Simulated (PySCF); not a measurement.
Gas-phase reaction: GeF3 + C2F6 → GeF4 + C2F5

Energies from PySCF, thermal terms from the rigid-rotor harmonic-oscillator model, ideal gas at 1 bar. † marks an energy on the PBE0/def2-TZVP geometry and frequencies; other levels use their own. MP2 and CCSD(T) freeze the core. Open shells (unrestricted): GeF3 (multiplicity 2), C2F5 (multiplicity 2); the rest are closed-shell singlets. B3LYP is the form with VWN-RPA correlation. Ge: all electrons, no relativistic terms. GeF3, C2F5: computed as isolated molecules; such fragments, hydroxides, amides, oligomers or adducts are transient or little studied in the gas. MP2 isn't extrapolated to the basis-set limit; its ΔH°(298 K) is -3.6 kJ in def2-SVP and -18.1 kJ in def2-TZVPP. CCSD(T) isn't extrapolated to the basis-set limit. The harmonic model lacks anharmonicity and excited electronic states, which grow with temperature; levels with a mode under 35 cm⁻¹ are left out. Internal rotation in C2F6, C2F5 is treated as a harmonic vibration of one conformer, which makes the entropy rough.

```json
[
 {"level": "B3LYP/def2-TZVP†", "ΔE electronic, kJ": "-4", "ΔH°(298 K), kJ": "-7", "ΔS°(298 K), J/K": "12", "ΔG°(1800 K), kJ": "-33"},
 {"level": "CCSD(T)/def2-SVP†", "ΔE electronic, kJ": "0", "ΔH°(298 K), kJ": "-3", "ΔS°(298 K), J/K": "12", "ΔG°(1800 K), kJ": "-29"},
 {"level": "M06-2X/def2-TZVP†", "ΔE electronic, kJ": "-11", "ΔH°(298 K), kJ": "-14", "ΔS°(298 K), J/K": "12", "ΔG°(1800 K), kJ": "-40"},
 {"level": "MP2/def2-TZVPP†", "ΔE electronic, kJ": "-15", "ΔH°(298 K), kJ": "-18", "ΔS°(298 K), J/K": "12", "ΔG°(1800 K), kJ": "-44"},
 {"level": "PBE/def2-SVP", "ΔE electronic, kJ": "30", "ΔH°(298 K), kJ": "27", "ΔS°(298 K), J/K": "11", "ΔG°(1800 K), kJ": "2"},
 {"level": "PBE0/def2-QZVP†", "ΔE electronic, kJ": "-4", "ΔH°(298 K), kJ": "-7", "ΔS°(298 K), J/K": "12", "ΔG°(1800 K), kJ": "-33"},
 {"level": "LDA/def2-TZVP†", "ΔE electronic, kJ": "28", "ΔH°(298 K), kJ": "26", "ΔS°(298 K), J/K": "12", "ΔG°(1800 K), kJ": "-1"},
 {"level": "ωB97M-V/def2-TZVP†", "ΔE electronic, kJ": "7", "ΔH°(298 K), kJ": "4", "ΔS°(298 K), J/K": "12", "ΔG°(1800 K), kJ": "-22"}
]
```
ΔH° is lowest at MP2/def2-TZVPP† and highest at PBE/def2-SVP. No reference value is set beside these.
